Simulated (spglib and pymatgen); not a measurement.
**PbSe₂ in I4/mcm**

Space group I4/mcm (No. 140); a = 6.477 Å, b = 6.477 Å, c = 7.804 Å, α = 90.00°, β = 90.00°, γ = 90.00°

| atom | site | symmetry | x | y | z |
|---|---|---|---|---|---|
| Pb | 4a | 422 | 0.0000 | 0.0000 | 0.2500 |
| Se | 8h | m.2m | 0.3702 | 0.1298 | 0.0000 |

Task: Do the factor-group analysis of the Γ-point phonons.

Result: Point group 4/mmm, 6 atoms in the primitive cell, 18 modes. Γ = A1g + 2A2g + B1g + B2g + 2Eg + 2A2u + B1u + 3Eu. Acoustic: A2u + Eu. IR active: A2u + 2Eu. Raman active: A1g + B1g + B2g + 2Eg. Silent: 2A2g + B1u. (Labels as in phonopy's character tables, standard setting.)

Structure: Materials Project mp-982261, relaxed with DFT. Analysis: spglib and pymatgen, 0.01 Å.
